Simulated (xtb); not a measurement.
B(H)(OMe)(NH2) (CH6BNO), SMILES COBN. All values are semi-empirical tight-binding results from xtb (GFN2-xTB unless named), good for trends rather than for accurate numbers. Coordinates come from a GFN2-xTB optimisation. One conformer was computed; it need not be the lowest.

The point group as xtb finds it is Cs and the orbital gap comes out as 6.92 eV. The dipole moment comes out as 2.78 D. The zero-point energy comes out as 50.1 kcal/mol and the G − E(el) at 298.15 K (modified RRHO) is 32.8 kcal/mol. The static polarisability (D4 model) is 42.3 bohr³, the solvation energy, GFN2-xTB/ALPB(water) comes out as -3.9 kcal/mol and the solvation energy, GFN2-xTB/ALPB(methanol) is -5.1 kcal/mol.

Computed IR lines (harmonic; lines under 4 % of the strongest left out, lines within 3 cm⁻¹ merged):
ν (cm⁻¹): 468 (s), 517 (w), 802 (w), 830 (w), 1070 (w), 1155 (w), 1170 (m), 1334 (vs), 1413 (w), 1538 (m), 2641 (m), 2915 (w), 2928 (w), 2982 (w) (against the strongest line: vs over 80 %, s over 45 %, m over 15 %, w over 4 %, vw less)
